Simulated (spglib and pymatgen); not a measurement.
Film: HfNiP, Pnma (No. 62), a = 6.2746 Å, b = 3.6786 Å, c = 7.0909 Å, α = β = γ = 90.00°.

Substrate: MgO, Fm-3m (No. 225), a = b = c = 4.1940 Å, α = β = γ = 90.00°; face (001).

**Question.** Find a small coincidence cell for low-index faces of HfNiP on MgO (001), and its misfit.

**Answer.** Several could match; the one computed here: lattice matching after Zur and McGill, cells up to 250 Å², about 3 % in length and 1 % in angle, strain as put on the film; geometry alone, chemistry at the interface ignored.

```
film face  film meshes  substrate meshes  area (Å²)  side 1 (Å)  side 2 (Å)  angle (°)  strain 1 (%)  strain 2 (%)
---------  -----------  ----------------  ---------  ----------  ----------  ---------  ------------  ------------
(100)                8                24      211.1       13.26       15.97       85.2          +1.1          -0.0
(010)                4                21      184.7       12.58       15.97       66.8          +0.3          +3.0
(001)                8                21      184.7       12.58       15.97       66.8          +0.3          -0.2
(110)             none                 –          –           –           –          –             –             –
```

MgO: The structure is the DFT-relaxed one (GGA, GGA+U or r2SCAN) of Materials Project entry mp-1265.

Coordinates from mp-1102032 of the Materials Project (computed, not measured). By spglib and pymatgen, symprec 0.01 Å.
